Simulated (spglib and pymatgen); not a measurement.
Space group P4₂/nmc, origin choice 1 (No. 137); a = b = 7.180 Å, c = 11.150 Å, α = β = γ = 90.00°

```json
[
 {"atom": "Ba", "site": "4d", "symmetry": "2mm.", "x": "0.0000", "y": "0.5000", "z": "0.2444"},
 {"atom": "Si", "site": "8f", "symmetry": "..2", "x": "0.2262", "y": "0.2262", "z": "0.0000"},
 {"atom": "Cu", "site": "4c", "symmetry": "2mm.", "x": "0.0000", "y": "0.0000", "z": "0.3780"},
 {"atom": "O", "site": "8g", "symmetry": ".m.", "x": "0.0000", "y": "0.2647", "z": "0.0027"},
 {"atom": "O", "site": "16h", "symmetry": "1", "x": "0.3086", "y": "0.3064", "z": "0.1254"}
]
```

Task: Decompose the zone-centre vibrations into irreducible representations and say which are IR or Raman active.

Result: Point group 4/mmm, 40 atoms in the primitive cell, 120 modes. Γ = 8A1g + 6A2g + 9B1g + 5B2g + 16Eg + 5A1u + 9A2u + 6B1u + 8B2u + 16Eu. Acoustic: A2u + Eu. IR active: 8A2u + 15Eu. Raman active: 8A1g + 9B1g + 5B2g + 16Eg. Silent: 6A2g + 5A1u + 6B1u + 8B2u. (Labels as in phonopy's character tables, standard setting.)

The structure is the DFT-relaxed one (GGA, GGA+U or r2SCAN) of Materials Project entry mp-1201761. Analysis: spglib and pymatgen, 0.01 Å.
